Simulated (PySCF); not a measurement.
Gas-phase reaction: TaF₅ + F₂O = TaOF₃ + 4 F

Computed with PySCF and rigid-rotor harmonic-oscillator thermochemistry at 1 bar. † marks an energy on the PBE0/def2-TZVP geometry and frequencies; other levels use their own. MP2 freezes the core. Open shells (unrestricted): F (multiplicity 2, electronic degeneracy 6); the rest are closed-shell singlets. Spin-orbit splitting is ignored; it lowers the true energy and changes the entropy of F. Ta: scalar-relativistic def2 core potential, no spin-orbit coupling. TaOF₃: computed as isolated molecules; such fragments, hydroxides, amides, oligomers or adducts are transient or little studied in the gas. MP2 isn't extrapolated to the basis-set limit; its ΔH°(298 K) is 679.9 kJ in def2-SVP and 749.5 kJ in def2-TZVPP. The harmonic model lacks anharmonicity and excited electronic states, which grow with temperature; levels with a mode under 35 cm⁻¹ are left out. Soft modes under 120 cm⁻¹ make the harmonic entropy rough for TaF₅.

| level | ΔE electronic, kJ | ΔH°(298 K), kJ | ΔS°(298 K), J/K | ΔG°(2000 K), kJ |
|---|---|---|---|---|
| BLYP/def2-TZVP† | 836 | 827 | 372 | 64 |
| M06-2X/def2-TZVP† | 746 | 737 | 372 | -26 |
| MP2/def2-TZVPP† | 759 | 749 | 372 | -14 |
| PBE/def2-SVP | 933 | 925 | 370 | 169 |
| PBE0/def2-QZVP† | 756 | 746 | 372 | -17 |
| PBE0/def2-SVP† | 769 | 760 | 372 | -4 |
| r2SCAN/def2-TZVP† | 799 | 790 | 372 | 26 |
| LDA/def2-TZVP† | 1159 | 1150 | 372 | 386 |
| ωB97M-V/def2-TZVP† | 780 | 771 | 372 | 8 |
| ωB97X-V/def2-TZVP† | 783 | 774 | 372 | 11 |
ΔH° is lowest at M06-2X/def2-TZVP† and highest at LDA/def2-TZVP†. No reference value is set beside these.
